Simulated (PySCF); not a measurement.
The multiplicity is imposed and other spin states were not computed.

B3LYP has the VWN-RPA correlation part, as in Gaussian. 

```xyz
17

Ti     0.5991    -0.2658    -0.7639
O      0.5472    -0.7941    -2.4686
C      0.6023    -0.4709    -3.8325
H     -0.3404    -0.7676    -4.3313
H      1.4378    -1.0105    -4.3192
H      0.7524     0.6172    -3.9781
O      0.9146     1.4892    -0.7021
C      1.6736     2.5837    -0.2640
H      1.9604     3.2170    -1.1257
H      2.5957     2.2486     0.2508
H      1.0812     3.2010     0.4385
O      1.9034    -1.1381     0.0865
C      2.9353    -2.0878     0.0737
H      3.0025    -2.5892    -0.9120
H      2.7527    -2.8563     0.8493
H      3.9062    -1.6008     0.2888
F     -0.9580    -0.6209     0.0202
```

Charge 0, multiplicity 1.

Q: Give the Mulliken and meta-Löwdin atomic charges from B3LYP-D3(BJ)/def2-TZVP // TPSS-D3(BJ)/def2-SVP run with PySCF 2.14.0.

A: 
```json
[
 {"atom": "Ti1", "Mulliken (e)": "1.58", "meta-Löwdin (e)": "1.47"},
 {"atom": "O2", "Mulliken (e)": "-0.57", "meta-Löwdin (e)": "-0.56"},
 {"atom": "C3", "Mulliken (e)": "-0.14", "meta-Löwdin (e)": "-0.09"},
 {"atom": "H4", "Mulliken (e)": "0.12", "meta-Löwdin (e)": "0.11"},
 {"atom": "H5", "Mulliken (e)": "0.11", "meta-Löwdin (e)": "0.11"},
 {"atom": "H6", "Mulliken (e)": "0.11", "meta-Löwdin (e)": "0.11"},
 {"atom": "O7", "Mulliken (e)": "-0.57", "meta-Löwdin (e)": "-0.56"},
 {"atom": "C8", "Mulliken (e)": "-0.14", "meta-Löwdin (e)": "-0.09"},
 {"atom": "H9", "Mulliken (e)": "0.11", "meta-Löwdin (e)": "0.11"},
 {"atom": "H10", "Mulliken (e)": "0.11", "meta-Löwdin (e)": "0.11"},
 {"atom": "H11", "Mulliken (e)": "0.12", "meta-Löwdin (e)": "0.11"},
 {"atom": "O12", "Mulliken (e)": "-0.57", "meta-Löwdin (e)": "-0.56"},
 {"atom": "C13", "Mulliken (e)": "-0.14", "meta-Löwdin (e)": "-0.09"},
 {"atom": "H14", "Mulliken (e)": "0.11", "meta-Löwdin (e)": "0.11"},
 {"atom": "H15", "Mulliken (e)": "0.12", "meta-Löwdin (e)": "0.11"},
 {"atom": "H16", "Mulliken (e)": "0.11", "meta-Löwdin (e)": "0.11"},
 {"atom": "F17", "Mulliken (e)": "-0.48", "meta-Löwdin (e)": "-0.50"}
]
```
